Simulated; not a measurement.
## Al2InN3 (Cmc2_1): the dielectric response by several routes

Wanted: ε∞ of Al2InN3 (Cmc2_1) from perturbation theory, a sum over states and the RPA step of G0W0, with cost.

Program: an electronic-structure code. Level of theory: linear response on PBE, plane waves, PAW. Results are calculated unless marked as measured.

Most raw output is cut from this account.

### Step 1. The starting structure

The structure is orthorhombic, space group Cmc2_1 (No. 36). Conventional cell: a = 9.760 Å, b = 5.611 Å, c = 5.199 Å, α = 90.00°, β = 90.00°, γ = 90.00°. Al has 4 N at 1.89 to 1.90 Å nearest. Nearest to In lie 4 N at 2.16 to 2.19 Å. Nearest to N lie 3 Al at 1.89 to 1.90 Å and 1 In at 2.16 Å. Nearest to N lie 2 Al at 1.89 Å and 2 In at 2.17 to 2.19 Å. Farther neighbours and most contacts between anions are not listed.

Structure file:

```cif
data_structure
_symmetry_space_group_name_H-M 'P 1'
_symmetry_Int_Tables_number 1
_cell_length_a 5.6290
_cell_length_b 5.6290
_cell_length_c 5.1995
_cell_angle_alpha 90.000
_cell_angle_beta 90.000
_cell_angle_gamma 59.789
_cell_volume 142.37
loop_
_atom_site_label
_atom_site_type_symbol
_atom_site_fract_x
_atom_site_fract_y
_atom_site_fract_z
_atom_site_occupancy
Al1 Al 0.00854 0.33490 0.99163 1
Al2 Al 0.66510 0.99146 0.99163 1
Al3 Al 0.99146 0.66510 0.49163 1
Al4 Al 0.33490 0.00854 0.49163 1
In5 In 0.32192 0.67808 0.98638 1
In6 In 0.67808 0.32192 0.48638 1
N7 N 0.03698 0.33358 0.35580 1
N8 N 0.66642 0.96302 0.35580 1
N9 N 0.96302 0.66642 0.85580 1
N10 N 0.33358 0.03698 0.85580 1
N11 N 0.29809 0.70191 0.40676 1
N12 N 0.70191 0.29809 0.90676 1
```

The cell and positions are those that the Materials Project relaxed with its own functionals (PBE, PBE+U or r2SCAN), kept fixed.

### Step 2. Response to a homogeneous field

ε∞ sets how strongly the crystal screens. Perturbation theory gives it with local fields and without a sum over empty bands.

This step: dielectric response by perturbation theory, PBE, plane waves, PAW; PAW set soft_1.

input.yaml

```yaml
crystal:
  lattice:
    - [4.8800190524, -2.8055151375, 0.0]
    - [4.8800190524, 2.8055151375, 0.0]
    - [0.0, 0.0, 5.1994618]
  atoms:
    - { symbol: Al, position: [0.00854286, 0.33490025, 0.99162672] }
    - { symbol: Al, position: [0.66509975, 0.99145714, 0.99162672] }
    - { symbol: Al, position: [0.99145714, 0.66509975, 0.49162672] }
    - { symbol: Al, position: [0.33490025, 0.00854286, 0.49162672] }
    - { symbol: In, position: [0.32191553, 0.67808447, 0.98638376] }
    - { symbol: In, position: [0.67808447, 0.32191553, 0.48638376] }
    - { symbol: "N", position: [0.03698256, 0.33358057, 0.35579997] }
    - { symbol: "N", position: [0.66641943, 0.96301744, 0.35579997] }
    - { symbol: "N", position: [0.96301744, 0.66641943, 0.85579997] }
    - { symbol: "N", position: [0.33358057, 0.03698256, 0.85579997] }
    - { symbol: "N", position: [0.29809134, 0.70190866, 0.40676283] }
    - { symbol: "N", position: [0.70190866, 0.29809134, 0.90676283] }
kpoints:
  mp_grid: { grid: [6, 6, 4] }
hamiltonian:
  xc: pbe
  pseudopotentials: { kind: paw, paw: { folder: soft_1 } }
scf:
  occupations: { method: fixed }
dielectric: {}
```

Launch:

```
dft run input.yaml --threads 2 --pin off --max-ram 92160MiB --backend cuda --events-out ev --progress --plain --runs-dir out --devices 1 --max-vram 13GiB
```

Elapsed: 79 s, on 1 × NVIDIA H100 80GB HBM3 (shared by 6 runs) with 2 threads of AMD EPYC 7R13 (Zen 3), shared host; peak memory 3.1 GiB.

This step gave:

* stated error of ε∞: 0.032

One over ε∞ averages 0.18, somewhat under the quarter of exact exchange in PBE0.

High-frequency dielectric tensor:

```
5.38 0.00 0.00
0.00 5.41 0.00
0.00 0.00 5.63
```

Born effective charge (e), principal values of the symmetric part by kind of site:

| atom | atoms with these values | low | middle | high | mean |
| --- | --- | --- | --- | --- | --- |
| Al1 | 4 | 2.50 | 2.56 | 2.59 | 2.55 |
| In5 | 2 | 2.76 | 2.80 | 3.14 | 2.90 |
| N7 | 4 | -2.79 | -2.70 | -2.48 | -2.66 |
| N11 | 2 | -2.80 | -2.74 | -2.53 | -2.69 |

In full for In5:

```
 2.80  0.00  0.00
 0.00  2.76 -0.13
 0.00  0.17  3.14
```

### Step 3. Independent-particle spectrum

The independent-particle spectrum shows where the oscillator strength lies, before excitons and local fields.

This step: independent-particle optics on PBE, plane waves, PAW; PAW set soft_1.

input.yaml: that of step 2 with these lines changed.

```diff
@@ -25,2 +25,4 @@
   occupations: { method: fixed }
-dielectric: {}
+  n_extra_bands: 97
+output:
+  optics: { e_range: [0, 25], de: 0.1, sigma: 0.2 }
```

Wall time 59 s (1 × NVIDIA H100 80GB HBM3 (shared by 6 runs) with 2 threads); peak memory 2.5 GiB.

Numbers from this step:

| Item | Value |
| --- | --- |
| ε∞ without local fields (xx, yy, zz) | 5.636, 5.659, 5.818 |
| electrons in the f-sum (xx, yy, zz) | 53.22, 53.37, 53.01 |
| bands in the explicit sum (the static value is completed to all bands) | 131 |

The sum gives ε∞ = 5.64, 5.66 and 5.82 without local fields.

The ε₂ has structure finer than the step of the table below, so its rows give means over 1 eV, whole bins alone (the curve runs from 0 to 25 eV). Peaks (eV: height): xx 5.8: 7.14, 11.3: 5.26; yy 4.6: 4.85, 7.0: 8.27, 11.3: 5.31; zz 4.5: 6.90, 6.5: 6.10, 8.0: 6.36, 9.1: 6.03.

Independent particles, no local fields, Gaussian width 0.2 eV. Table of ε₂ by photon energy; means over each step:

| photon energy (eV) | xx | yy | zz |
| --- | --- | --- | --- |
| 1 | 0 | 0 | 0 |
| 2 | 0.0883 | 0.1000 | 0.138 |
| 3 | 1.14 | 1.28 | 1.27 |
| 4 | 1.78 | 2.21 | 3.19 |
| 5 | 4.24 | 4.51 | 5.15 |
| 6 | 6.78 | 5.13 | 5.49 |
| 7 | 6.60 | 7.53 | 5.15 |
| 8 | 5.66 | 5.32 | 5.61 |
| 9 | 4.46 | 4.38 | 5.53 |
| 10 | 4.48 | 4.85 | 5.40 |
| 11 | 5.10 | 5.25 | 4.93 |
| 12 | 4.43 | 4.06 | 3.63 |
| 13 | 3.12 | 2.90 | 2.72 |
| 14 | 1.82 | 1.92 | 2.05 |
| 15 | 1.23 | 1.32 | 1.32 |
| 16 | 0.923 | 1.05 | 0.966 |
| 17 | 0.728 | 0.731 | 0.701 |
| 18 | 0.595 | 0.620 | 0.652 |
| 19 | 0.485 | 0.531 | 0.573 |
| 20 | 0.449 | 0.446 | 0.440 |
| 21 | 0.412 | 0.407 | 0.408 |
| 22 | 0.407 | 0.406 | 0.414 |
| 23 | 0.438 | 0.436 | 0.389 |
| 24 | 0.447 | 0.430 | 0.433 |

Independent particles, no local fields, Gaussian width 0.2 eV. Table of loss function by photon energy; read off at these points:

| photon energy (eV) | xx | yy | zz |
| --- | --- | --- | --- |
| 2.00 | 4.5e-5 | 5.8e-5 | 1.8e-4 |
| 2.50 | 0.0119 | 0.0128 | 0.0138 |
| 3.00 | 0.0248 | 0.0268 | 0.0242 |
| 3.50 | 0.0291 | 0.0318 | 0.0276 |
| 4.00 | 0.0300 | 0.0320 | 0.0299 |
| 4.50 | 0.0366 | 0.0510 | 0.0683 |
| 5.00 | 0.0460 | 0.0637 | 0.0811 |
| 5.50 | 0.0649 | 0.0835 | 0.0953 |
| 6.00 | 0.0955 | 0.0809 | 0.101 |
| 6.50 | 0.102 | 0.0830 | 0.119 |
| 7.00 | 0.127 | 0.102 | 0.145 |
| 7.50 | 0.153 | 0.146 | 0.128 |
| 8.00 | 0.155 | 0.188 | 0.132 |
| 8.50 | 0.184 | 0.193 | 0.177 |
| 9.00 | 0.224 | 0.211 | 0.147 |
| 9.50 | 0.208 | 0.201 | 0.168 |
| 10.00 | 0.204 | 0.185 | 0.181 |
| 10.50 | 0.197 | 0.187 | 0.203 |
| 11.00 | 0.192 | 0.190 | 0.195 |
| 11.50 | 0.192 | 0.192 | 0.209 |
| 12.00 | 0.221 | 0.236 | 0.235 |
| 12.50 | 0.218 | 0.234 | 0.302 |
| 13.00 | 0.231 | 0.254 | 0.285 |
| 13.50 | 0.273 | 0.321 | 0.347 |
| 14.00 | 0.340 | 0.356 | 0.353 |
| 14.50 | 0.381 | 0.397 | 0.380 |
| 15.00 | 0.482 | 0.529 | 0.464 |
| 15.50 | 0.573 | 0.571 | 0.566 |
| 16.00 | 0.690 | 0.676 | 0.712 |
| 16.50 | 0.864 | 0.742 | 0.789 |
| 17.00 | 1.05 | 1.08 | 1.11 |
| 17.50 | 1.26 | 1.22 | 1.36 |
| 18.00 | 1.59 | 1.49 | 1.48 |
| 18.50 | 1.74 | 1.71 | 1.53 |
| 19.00 | 2.09 | 1.86 | 1.71 |
| 19.20 | 2.16 | 1.97 | 1.82 |
| 19.50 | 2.12 | 2.14 | 1.97 |
| 19.60 | 2.08 | 2.16 | 2.04 |
| 20.00 | 1.95 | 2.04 | 2.23 |
| 20.50 | 1.75 | 1.88 | 1.98 |
| 21.00 | 1.67 | 1.72 | 1.58 |
| 21.50 | 1.40 | 1.43 | 1.44 |
| 22.00 | 1.29 | 1.32 | 1.51 |
| 22.50 | 1.06 | 1.10 | 1.22 |
| 23.00 | 1.07 | 1.08 | 1.04 |
| 23.50 | 1.00 | 1.05 | 0.949 |
| 24.00 | 1.02 | 1.03 | 1.07 |
| 24.50 | 0.973 | 0.965 | 0.924 |
| 25.00 | 0.984 | 0.941 | 0.954 |

### Step 4. RPA screening from the G0W0 run

Now the one-shot GW correction: screening in the RPA, then the self-energy of the levels asked for. This step takes PAW set soft_1 files.

This step: G0W0 on PBE, plane waves, PAW; PAW set soft_1.

input.yaml: that of step 3 with these lines changed.

```diff
@@ -25,4 +25,7 @@
   occupations: { method: fixed }
-  n_extra_bands: 97
-output:
-  optics: { e_range: [0, 25], de: 0.1, sigma: 0.2 }
+gw:
+  n_empty_bands: 780
+  ecut_chi: 180.0
+  qp_bands: [v4, c4]
+  qp_kpoints: band_edges
+  screening: { model: contour_deformation }
```

Run time: 6.2 min. Hardware: 1 × NVIDIA H100 80GB HBM3 (shared by 6 runs) with 2 threads; peak memory 6.5 GiB; 11 min of CPU time.

This step gave:

```yaml
bands_summed: 814
rpa_eps_infinity_on_this_mesh_eigenvalues: 5.077, 5.106, 5.337
plane_waves_in_the_screening_matrix: 767
g0w0_gap_on_the_mesh: 3.519 eV
k_of_the_valence_top: 0, 0, 0
k_of_the_conduction_bottom: 0, 0, 0
starting_gap_on_the_mesh: 2.292 eV
least_direct_g0w0_gap_on_the_computed_points: 3.519 eV
```

The gap on the mesh goes from 2.29 eV to 3.52 eV, a correction of +1.23 eV. Between the two edge states, bare exchange in place of the xc potential would open the gap by 7.66 eV, and correlation takes back 6.43 eV.

Mean over the mesh in bins of 0.25 1/Å. Table of static inverse dielectric function, diagonal by length of q+G:

```csv
length of q+G (Å⁻¹),"static inverse dielectric function, diagonal"
0.33,0.218
0.52,0.248
0.75,0.296
1.27,0.422
1.52,0.483
1.76,0.540
2.00,0.594
2.50,0.699
2.76,0.743
3.01,0.779
3.26,0.809
3.75,0.859
4.00,0.879
4.25,0.897
4.50,0.912
5.00,0.938
5.25,0.948
5.50,0.957
5.75,0.964
6.25,0.976
6.50,0.980
6.75,0.984
```

### Step 5. The values together

Times are wall times on 1 × NVIDIA H100 80GB HBM3 (shared by 6 runs) with 2 threads of AMD EPYC 7R13 (Zen 3), shared host, good to a factor of about two.

```
                                          method                            mesh  ε∞, low  middle  high  mean     time
perturbation theory (local fields and xc kernel)  6×6×4 (response on 512 points)     5.38    5.41  5.63  5.47     79 s
               sum over states (no local fields)                           6×6×4     5.64    5.66  5.82  5.70     59 s
           RPA with local fields, on the GW mesh                           6×6×4     5.08    5.11  5.34  5.17  6.2 min
```

### Step 6. Results

| Item | Value |
| --- | --- |
| perturbation theory (local fields and xc kernel) | 5.38, 5.41, 5.63 |
| sum over states (no local fields) | 5.64, 5.66, 5.82 |
| RPA with local fields, on the GW mesh | 5.08, 5.11, 5.34 |

Mean Born effective charge: Al1 2.55, In5 2.90, N7 -2.66, N11 -2.69 e. Distinct peaks of the ε₂ (xx) stand at 5.8 and 11.3 eV; the one at 5.8 eV is strongest. The loss function (xx) has its highest peak at 19.2 eV. The sum without local fields gives 5.70 in the mean against 5.47 by perturbation theory; local fields lower ε∞ and the xc kernel gives part of it back, though the sum also carries the error of its own mesh. The RPA values on the 6×6×4 mesh average 0.95 times those of perturbation theory (means 5.17 and 5.47). Without the xc kernel RPA should lie a little lower, as the mean does. PBE usually puts the gap too low, which tends to raise ε∞. Ions are clamped, so the lattice part of the static constant is not in these numbers.

[Paths, hosts, dates, memory and timing lines, banners, echoed tables and standing remarks are left out of the program output.]

[Logs are printed without paths, hosts, clocks, repeated set-up lines and the standing remarks that a program may print on its own settings, such as how far it seeks lower states.]

[Runs of the session that timed out or met a known fault of the program may be left out.]

[Cells called generated may have been cut or substituted from an entry of the Crystallography Open Database or the Materials Project.]

[Hosts, paths, dates, database ids (printed as entryN), source tags and the programs' standing remarks are cut or masked in the printed files.]
